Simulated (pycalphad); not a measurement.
## Effect of Zn content in Mg-Cu-Zn

CALPHAD calculation (pycalphad, COST 507 light-alloy database (1999)), 1 atm. The database dates from 1999; later assessments differ in places, in temperatures and in the compounds included. Phase fractions are per mole of atoms.

```tsv
alloy	liquidus (°C)	first solid	solidus (°C)	phases at 297 °C
Mg-3.52Cu-1.563Zn (wt.%)	?	HCP_A3	?	?
Mg-3.451Cu-4.624Zn (wt.%)	624	HCP_A3	442	HCP_A3 0.96, LAVES_C15 0.04
Mg-3.418Cu-6.122Zn (wt.%)	619	HCP_A3	448	HCP_A3 0.95, LAVES_C15 0.05
Mg-3.353Cu-9.01Zn (wt.%)	609	HCP_A3	437	HCP_A3 0.94, LAVES_C15 0.06
Mg-3.064Cu-21.95Zn (wt.%)	556	HCP_A3	368	HCP_A3 0.83, MGZN 0.11, LAVES_C36 0.06
```

Task: Some entries are withheld; supply them.

Result: 
- Mg-3.52Cu-1.563Zn (wt.%), liquidus (°C): 634
- Mg-3.52Cu-1.563Zn (wt.%), solidus (°C): 440
- Mg-3.52Cu-1.563Zn (wt.%), phases at 297 °C: HCP_A3 0.96, CUMG2 0.03, LAVES_C15 0.01

Database names, with the compositions (at.%) that they take in these runs: CUMG2: Mg 67 Cu 33; LAVES_C15: Zn 32-45 Mg 33 Cu 22-34; LAVES_C36: Zn 50-54 Mg 33 Cu 12-17; MGZN: Mg 48 Zn 46 Cu 6. HCP_A3 is hcp.
